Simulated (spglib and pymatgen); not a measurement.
Space group I4/mcm (No. 140); a = b = 6.1126 Å, c = 7.7777 Å, α = β = γ = 90.00°

| atom | site | symmetry | x | y | z |
|---|---|---|---|---|---|
| Cs | 4a | 422 | 0.0000 | 0.0000 | 0.2500 |
| H | 4d | m.mm | 0.0000 | 0.5000 | 0.0000 |
| F | 8h | m.2m | 0.3680 | 0.1320 | 0.0000 |

List all atoms of the conventional cell.

16 atoms, in fractional coordinates:

```tsv
atom	x	y	z
Cs	0.0000	0.0000	0.2500
Cs	0.0000	0.0000	0.7500
Cs	0.5000	0.5000	0.2500
Cs	0.5000	0.5000	0.7500
H	0.0000	0.5000	0.0000
H	0.0000	0.5000	0.5000
H	0.5000	0.0000	0.0000
H	0.5000	0.0000	0.5000
F	0.1320	0.3680	0.5000
F	0.1320	0.6320	0.0000
F	0.3680	0.1320	0.0000
F	0.3680	0.8680	0.5000
F	0.6320	0.1320	0.5000
F	0.6320	0.8680	0.0000
F	0.8680	0.3680	0.0000
F	0.8680	0.6320	0.5000
```

Structure: Materials Project mp-24668, relaxed with DFT. By spglib and pymatgen, symprec 0.01 Å.
